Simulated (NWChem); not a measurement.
Isomers of CH5GeNOSi, each optimised at PBE0/def2-SVP with NWChem, gas phase unless a solvent is named. Flexible species stand in one conformer each, which need not be the lowest. 

A: [GeH3][C]1=N[SiH2]O1
B: O=C=N[SiH2][GeH3]
C: C([O][GeH2][SiH3])#N
D: C1=[N][GeH2][SiH2]O1

Rank them by dipole (D), PBE0/def2-SVP, lowest first.

A (1.02), D (1.90), B (2.15), C (5.27)
